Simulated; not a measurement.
**Optical spectrum of BiOBr (P4/nmm) with electron-hole interaction**

Aim: the lowest excitons of BiOBr (P4/nmm), their binding, and the absorption edge.

Method: G0W0 and the Bethe-Salpeter equation on r2SCAN, plane waves, PAW.

The database entry behind the starting cell differs from later determinations by our own check (0.1 to 0.3 % short, probably kX units), so it need not match the best structure at ambient conditions.

## 1. The structure

It takes space group P4/nmm (No. 129, tetragonal). Conventional cell: a = 3.916 Å, b = 3.916 Å, c = 8.077 Å, α = 90.00°, β = 90.00°, γ = 90.00°. Nearest to Bi lie 4 O at 2.32 Å and 4 Br at 3.18 Å. Nearest to Br lie 4 Bi at 3.18 Å. O has 4 Bi at 2.32 Å nearest. Farther neighbours and most contacts between anions are not listed.

The cell and positions come from the Crystallography Open Database and are kept as given unless a step says otherwise. Spin-orbit coupling is left out unless a step names it. The default PAW set here is soft_2. Its files were made with PBE.

## 2. The shift of the conduction bands

Now the one-shot GW correction: screening in the RPA, then the self-energy of the levels asked for.

This step: G0W0 on r2SCAN, plane waves, PAW.

input.yaml reads:

```yaml
crystal:
  lattice:
    - [3.916, 0.0, 0.0]
    - [0.0, 3.916, 0.0]
    - [0.0, 0.0, 8.077]
  atoms:
    - { symbol: Bi, position: [0.0, 0.5, 0.154] }
    - { symbol: Bi, position: [0.5, 0.0, 0.846] }
    - { symbol: Br, position: [0.0, 0.5, 0.653] }
    - { symbol: Br, position: [0.5, 0.0, 0.347] }
    - { symbol: O, position: [0.0, 0.0, 0.0] }
    - { symbol: O, position: [0.5, 0.5, 0.0] }
kpoints:
  mp_grid: { grid: [4, 4, 2] }
hamiltonian:
  xc: r2scan
scf:
  occupations: { method: fixed }
gw:
  n_empty_bands: 516
  ecut_chi: 150
  qp_bands: [v2, c2]
  qp_kpoints: band_edges
  screening: { model: contour_deformation }
```

Command:

```
> dft run input.yaml --threads 3 --pin off --max-ram 92160MiB --backend cuda --events-out ev --progress --plain --runs-dir out --devices 1 --max-vram 13GiB  # rebuilt from the run's record
```

Numbers of over 12 decimals in the logs are rounded to 6 here.

Log:

```text
GPUs: using 1 of 1 available (devices: 1).
Engine: dft, x86_64-unknown-linux-gnu
Pseudopotentials: kind: paw
Pseudopotential: Bi, paw, valence charge 15, recommended cutoff 500 eV (meta_gga), Bi.paw
Pseudopotential: Br, paw, valence charge 7, recommended cutoff 500 eV (meta_gga), Br.paw
Pseudopotential: O, paw, valence charge 6, recommended cutoff 500 eV (meta_gga), O.paw
Functional definition: r2SCAN
  parameter k0 = 0.174
  parameter k1 = 0.065
  parameter a1 = 4.9479
  exchange = r2scan_x(k0 = k0, k1 = k1, a1 = a1)
  correlation = r2scan_c
device memory: the entry about to start is reckoned to put 2.6 GiB on a device that reports 45.8 GiB free (of which the cap on the GPU budget leaves the run 13.0 GiB)
GPU FFT provider: cuFFT
GPU libraries: cuBLAS 13.8.2, cuFFT 12.4.0, cuSOLVER 12.3.4
Crystal: 6 atoms, lattice volume = 123.861 Å³
Basis set: ecut = 500 eV, 3133 PW (Γ), exchange–correlation on 120×120×240 points (64 copies of the dense FFT grid, shifted against one another)
Bands: 34, of which v1, the nominal top of the filled ones, is band 28 counted from 1 (27 counted from 0)
Symmetry: 16 space group operations
Space group: P4/nmm (ITA 129), of the structure as read, at distance tolerance 5.0e-5 Å
k-points: 12 of 32
Non-local potential: Bi, projectors of the file, l = 0: 2, l = 1: 2, l = 2: 2, l = 3: 2
Non-local potential: Br, projectors of the file, l = 0: 2, l = 1: 2, l = 2: 2
Non-local potential: O, projectors of the file, l = 0: 2, l = 1: 2, l = 2: 1
PAW form: soft (Blöchl's): semilocal exchange-correlation on the pseudo side does not see the compensation charge
[...]
gw.qp_kpoints: band_edges: 10 of 12 stored k-points solved, in 1 pass; an edge of the gap read off the rows below is read off those points alone
    valence top: of the k-points left out ik 8 came nearest to being solved in a further pass, in band 28 (counted from 1, as in the quasiparticle table): it holds the edge there only if its correction is more favourable than any solved in that band by at least 0.884 eV; those differ by 0.233 eV
    conduction bottom: of the k-points left out ik 8 came nearest to being solved in a further pass, in band 30 (counted from 1, as in the quasiparticle table): it holds the edge there only if its correction is more favourable than any solved in that band by at least 1.846 eV; those differ by 0.221 eV
    ik  band        ε_KS         Σx   Σc(E_QP)       V_xc       Z   E_QP_lin       E_QP  E_QP is
     0    27      6.4901   -19.6734     2.5139   -16.4814  0.7656     5.8043     5.8120  root
     0    28      6.6576   -19.0089     2.0531   -16.2013  0.7747     5.8940     5.9032  root
     0    29     10.1277   -10.1671    -3.7024   -14.0961  0.8172    10.3548    10.3543  root
     0    30     11.0135   -10.3795    -3.6840   -14.3000  0.8108    11.2505    11.2500  root
     1    27      6.7856   -20.0681     2.4895   -16.9013  0.7677     6.1010     6.1084  root
     1    28      7.1404   -19.9374     2.1141   -17.0968  0.7759     6.4061     6.4140  root
     1    29      9.8964    -9.4813    -3.5577   -13.2269  0.8195    10.0846    10.0842  root
     1    30     10.3339    -9.2756    -3.7970   -13.2322  0.8213    10.4937    10.4934  root
[...]
10    27      6.4677   -19.9884     2.6452   -16.6355  0.7631     5.7512     5.7601  root
    10    28      6.4677   -19.9884     2.6452   -16.6355  0.7631     5.7512     5.7601  root
    10    29     11.1175   -10.1719    -3.6475   -14.0683  0.8141    11.3671    11.3665  root
    10    30     11.1175   -10.1719    -3.6475   -14.0683  0.8141    11.3671    11.3665  root
[key lines of the parts left out:]
SCF converged after 7 iterations
Free energy (F): -31547.204791 eV
Fermi energy:    7.218562 eV
```

Run time: 38 s. Hardware: 1 × NVIDIA H100 80GB HBM3 (shared by 6 runs) with 3 threads of AMD EPYC 7R13 (Zen 3), shared host; peak memory 2.1 GiB.

This step gave:

```yaml
bands_summed: 544
rpa_eps_infinity_on_this_mesh_eigenvalues: 4.647, 6.186, 6.186
plane_waves_in_the_screening_matrix: 509
q_points_in_the_mesh: 32
g0w0_gap_on_the_mesh: 3.396 eV
k_of_the_valence_top: 0, -0.5, -0.5
k_of_the_conduction_bottom: 0, 0, -0.5
starting_gap_on_the_mesh: 2.678 eV
z_at_the_valence_top: 0.7727
z_at_the_conduction_bottom: 0.8195
least_direct_g0w0_gap_on_the_computed_points: 3.670 eV
```

The gap on the mesh goes from 2.68 eV to 3.40 eV, a correction of +0.72 eV. Between the two edge states, bare exchange in place of the xc potential would open the gap by 6.55 eV, and correlation takes back 5.83 eV.

The least gap on the mesh changes by +0.718 eV and the levels at the start's least direct gap part by 0.914 eV; the latter is taken as a rigid shift (scissors) of the empty bands in the next step.

## 3. The Bethe-Salpeter equation

Optical absorption needs the electron-hole interaction, solved here in a basis of vertical transitions on the mesh. The screening is rebuilt for this mesh, statically, with 201 empty bands and 150 eV, which need not match the G0W0 run that gave the shift.

This step: Bethe-Salpeter equation with static RPA screening on r2SCAN, plane waves, PAW.

input.yaml, the sections that differ from step 2:

```yaml
gw:
  n_empty_bands: 201
  ecut_chi: 150
  qp_bands: [v1, c1]
  qp_kpoints: []
  bse:
    transition_bands: [v12, c6]
    qp_source: scissors
    spin: both
    broadening: 0.15
    e_max: 10
    de: 0.1
    n_excitons: 12
    scissors: 0.914
# crystal, kpoints, hamiltonian, scf: as in step 2
```

Log:

```text
GPUs: using 1 of 1 available (devices: 1).
[...]
GPU FFT provider: cuFFT
GPU libraries: cuBLAS 13.8.2, cuFFT 12.4.0, cuSOLVER 12.3.4
Crystal: 6 atoms, lattice volume = 123.861 Å³
Basis set: ecut = 500 eV, 3133 PW (Γ), exchange–correlation on 120×120×240 points (64 copies of the dense FFT grid, shifted against one another)
Bands: 34, of which v1, the nominal top of the filled ones, is band 28 counted from 1 (27 counted from 0)
Symmetry: 16 space group operations
[...]
k-points: 12 of 32
[...]
GPU buffer pool allocated for 54000 grid points (all kernels)
[...]
SCF iter   1: F=—  HF=-31547.136034 eV  |F-HF|=—  |Δ(HF+E_count)|=         —  Δρ=6.49e-3  dr2=6.46e-2  dr2_τ=1.23e-1  ethr=1.77e-3  ⟨swp⟩=5.1  Hψ=1514  notcnv=0  defer=46
[...]
SCF iter   7: F=-31547.204791 eV  HF=-31547.204791 eV  |F-HF|=7.20e-9  |Δ(HF+E_count)|=   2.18e-7  Δρ=3.07e-6  dr2=1.11e-8  dr2_τ=5.05e-10  ethr=1.79e-10  ⟨swp⟩=9.5  Hψ=1625  notcnv=0
SCF 1 converged in 7 iterations: F = -31547.204791 eV  dr2 = 1.11e-8
[...]
NSCF: frozen V_eff on 12 k-points
[...]
G₀W₀ screening: q 1/12
[... further progress lines ...]
BSE kernel: spin channel 1/2
BSE solve: spin channel 1/2
BSE kernel: spin channel 2/2
BSE solve: spin channel 2/2
SCF converged after 7 iterations
Free energy (F): -31547.204791 eV
[...]
Internal energy: -31547.204791 eV  (E = F + TS)
E sigma→0 (E₀):  -31547.204791 eV
Fermi energy:    7.218562 eV
[...]
--- Band table (eV; the first three rows and the last of 12) ---
  k-point 0: bands = [... 24 lower, 6.2044, 6.4901, 6.4901, 6.6576, 10.1277, 11.0135, 12.7454, 12.7454, ... 2 higher]
  k-point 1: bands = [... 24 lower, 6.3147, 6.7856, 6.7856, 7.1404, 9.8964, 10.3339, 12.5780, 12.5780, ... 2 higher]
  k-point 2: bands = [... 24 lower, 6.6367, 6.7895, 6.9259, 7.1579, 11.7194, 11.9612, 12.0202, 12.5012, ... 2 higher]
  k-point 11: bands = [... 24 lower, 6.1337, 6.1337, 6.1680, 6.1680, 11.7855, 11.7855, 13.1559, 13.1559, ... 2 higher]
--- G₀W₀: static screening alone, 32 q-points, 201 empty bands' worth ---
[...]
no quasiparticle row is asked (gw.qp_kpoints: []): no self-energy is formed
--- BSE, the full Hamiltonian: transition bands 17..34 (1-based), QP source scissors Δ = 0.9140 eV, η = 0.1500 eV ---
  direct gap over the transition bands E_g = 3.6700 eV
  independent-particle ε₂ (isotropic): the first peak in photon energy that reaches 0.5 of the largest value on the photon grid stands at 5.9000 eV
  singlet: D = 2304 transitions (at most N_k N_v N_c = 32·12·6), matrices of 5.32 MB by symmetry, their asymmetry as assembled 8.64e-18
    solver: dense (2304 poles)
    ε₂ (isotropic): the first peak in photon energy that reaches 0.5 of the largest value on the photon grid stands at 4.4000 eV
    lowest excitons Ω (binding E_g − Ω): Ω1 = 3.2917 eV (0.3783 eV) Ω2 = 3.6268 eV (0.0432 eV) Ω3 = 3.6268 eV (0.0432 eV)
  triplet (exchange-off; dark — its exciton energies are the physical product): D = 2304 transitions (at most N_k N_v N_c = 32·12·6), matrices of 5.32 MB by symmetry, their asymmetry as assembled 6.86e-18
    solver: dense (2304 poles)
[...]
```

The job ended after 22 s (1 × NVIDIA H100 80GB HBM3 (shared by 6 runs) with 3 threads; peak memory 1.6 GiB).

This step gave:

| Property | Result |
| --- | --- |
| RPA ε∞ on this mesh (eigenvalues) | 4.644, 6.179, 6.179 |
| lowest singlet exciton | 3.292 eV |
| binding of the lowest state below the direct gap | 0.3783 eV |
| first strong exciton (over a fiftieth of the strongest listed) | 3.723 eV |
| direct gap of the transition levels | 3.670 eV |
| transitions in the window | 2304 |
| lowest triplet exciton | 3.273 eV |
| triplet binding | 0.3970 eV |

The binding is 0.82 times the screened Coulomb term of one mesh cell (0.46 eV), so it is not shown settled.

The lowest singlet stands at 3.292 eV, 0.378 eV under the least direct gap on its mesh.

Singlet. Exciton lines, with heights relative to the strongest:

```
position (eV)  lines merged                   label  weight, relative
        3.292             1        binding 0.378 eV               0.0
        3.627             2        binding 0.043 eV               0.0
        3.723             1  0.053 eV above the gap                12
        4.010             1  0.340 eV above the gap               1.0
        4.046             2  0.376 eV above the gap                62
        4.090             1  0.420 eV above the gap               3.8
        4.155             2  0.485 eV above the gap               8.0
        4.345             2  0.675 eV above the gap               100
```

Labels count from the least direct gap. A state built on deeper or higher bands can be bound though it lies near or above that gap.

The ε₂ has structure finer than the step of the table below, so its rows give means over 0.5 eV, whole bins alone (the curve runs from 0 to 10 eV). Peaks (eV: height): BSE xx=yy 4.30: 12.0, 5.10: 18.8; BSE zz 5.20: 7.80, 6.40: 5.65, 6.90: 5.78, 8.90: 4.05; no interaction, no local fields xx=yy 4.80: 6.25, 6.30: 16.3, 7.40: 9.76; no interaction, no local fields zz 5.90: 11.5, 6.80: 9.19, 7.40: 9.27.

Lorentzian half-width 0.15 eV; transition window only. Limits: finite bands, cutoff and mesh; no spin-orbit coupling; coarse k mesh; exciton not shown settled in the k mesh. ε₂ against photon energy; means over each step:

```
photon energy (eV)  BSE xx=yy  BSE zz  no interaction, no local fields xx=yy  no interaction, no local fields zz
               0.5     0.0278  0.0118                                 0.0161                              0.0110
               1.0     0.0593  0.0250                                 0.0338                              0.0230
               1.5     0.0999  0.0419                                 0.0549                              0.0373
               2.0      0.159  0.0664                                 0.0825                              0.0562
               2.5      0.260   0.110                                  0.122                              0.0841
               3.0      0.474   0.226                                  0.188                               0.134
               3.5       1.24    1.15                                  0.321                               0.274
               4.0       6.77    1.64                                  0.794                                1.23
               4.5       9.69    1.70                                   3.76                                1.26
               5.0       15.3    5.27                                   4.99                                2.18
               5.5       15.7    7.12                                   8.41                                5.88
               6.0       9.58    4.34                                   13.0                                9.93
               6.5       5.84    4.81                                   13.2                                6.58
               7.0       5.26    4.53                                   9.14                                7.87
               7.5       3.35    3.37                                   9.18                                6.91
               8.0       2.21    3.21                                   5.53                                4.29
               8.5       1.84    2.72                                   3.98                                3.79
               9.0       1.08    3.39                                   3.11                                3.25
               9.5      0.832    2.11                                   1.82                                2.32
```

## 4. The same with G0W0 levels in place of the rigid shift

Each level now takes its own G0W0 correction in place of one rigid shift; window or cutoffs may differ too, as the input shows.

input.yaml, the sections that differ from step 3:

```yaml
gw:
  n_empty_bands: 369
  ecut_chi: 150
  qp_bands: [v1, c1]
  screening: { model: contour_deformation }
  bse:
    transition_bands: [v10, c5]
    qp_source: gw
    spin: both
    broadening: 0.15
    e_max: 8
    de: 0.05
    n_excitons: 12
# crystal, kpoints, hamiltonian, scf: as in step 3
```

Log:

```text
GPUs: using 1 of 1 available (devices: 1).
[...]
GPU FFT provider: cuFFT
GPU libraries: cuBLAS 13.8.2, cuFFT 12.4.0, cuSOLVER 12.3.4
Crystal: 6 atoms, lattice volume = 123.861 Å³
Basis set: ecut = 500 eV, 3133 PW (Γ), exchange–correlation on 120×120×240 points (64 copies of the dense FFT grid, shifted against one another)
Bands: 34, of which v1, the nominal top of the filled ones, is band 28 counted from 1 (27 counted from 0)
Symmetry: 16 space group operations
[...]
k-points: 12 of 32
[...]
GPU buffer pool allocated for 54000 grid points (all kernels)
[...]
SCF iter   1: F=—  HF=-31547.136034 eV  |F-HF|=—  |Δ(HF+E_count)|=         —  Δρ=6.49e-3  dr2=6.46e-2  dr2_τ=1.23e-1  ethr=1.77e-3  ⟨swp⟩=5.1  Hψ=1514  notcnv=0  defer=46
[...]
0    21      5.3833   -24.9005     4.4437   -20.3519  0.7332     5.2783     5.2786  root
     0    22      5.5721   -18.5002     2.7148   -15.0337  0.7543     4.8068     4.8204  root
     0    23      6.1438   -23.1112     3.5045   -19.3947  0.7519     5.9313     5.9319  root
     0    24      6.2044   -19.7342     2.7498   -16.3315  0.7598     5.5436     5.5515  root
     0    25      6.2044   -19.7342     2.7498   -16.3315  0.7598     5.5436     5.5515  root
     0    26      6.4901   -19.6734     2.5703   -16.4814  0.7658     5.8620     5.8684  root
[...]
11    30     11.7855   -11.5606    -3.6708   -15.6223  0.8053    12.1780    12.1764  root
    11    31     13.1559   -11.5530    -4.0391   -16.1695  0.7847    13.7380    13.7333  root
    11    32     13.1559   -11.5530    -4.0391   -16.1695  0.7847    13.7380    13.7333  root
    11    33     13.5364   -11.2144    -3.9456   -15.7307  0.7842    14.1114    14.1071  root
[...]
direct gap over the transition bands E_g = 3.6617 eV
[...]
solver: dense (1760 poles)
[...]
solver: dense (1760 poles)
[...]
[key lines of the parts left out:]
SCF converged after 7 iterations
Free energy (F): -31547.204791 eV
Fermi energy:    7.218562 eV
```

Wall time 53 s (1 × NVIDIA H100 80GB HBM3 (shared by 6 runs) with 3 threads); peak memory 1.8 GiB.

This step gave:

- RPA ε∞ on this mesh (eigenvalues): 4.646, 6.185, 6.185
- lowest singlet exciton: 3.284 eV
- binding of the lowest state below the direct gap: 0.3772 eV
- first strong exciton (over a fiftieth of the strongest listed): 3.629 eV
- direct gap of the transition levels: 3.662 eV
- transitions in the window: 1760
- lowest triplet exciton: 3.266 eV
- triplet binding: 0.3954 eV

The binding is 0.81 times the screened Coulomb term of one mesh cell (0.46 eV), so it is not shown settled.

The lowest singlet stands at 3.284 eV, 0.377 eV under the least direct gap on its mesh; the first exciton run gave 3.292 eV and 0.378 eV.

(Part 1 of 2 ends here.)

[Paths, hosts, dates, memory and timing lines, banners, echoed tables and standing remarks are left out of the program output.]

[Logs are printed without paths, hosts, clocks, repeated set-up lines and the standing remarks that a program may print on its own settings, such as how far it seeks lower states.]

[Runs of the session that timed out or met a known fault of the program may be left out.]

[Cells called generated may have been cut or substituted from an entry of the Crystallography Open Database or the Materials Project.]

[Hosts, paths, dates, database ids (printed as entryN), source tags and the programs' standing remarks are cut or masked in the printed files.]
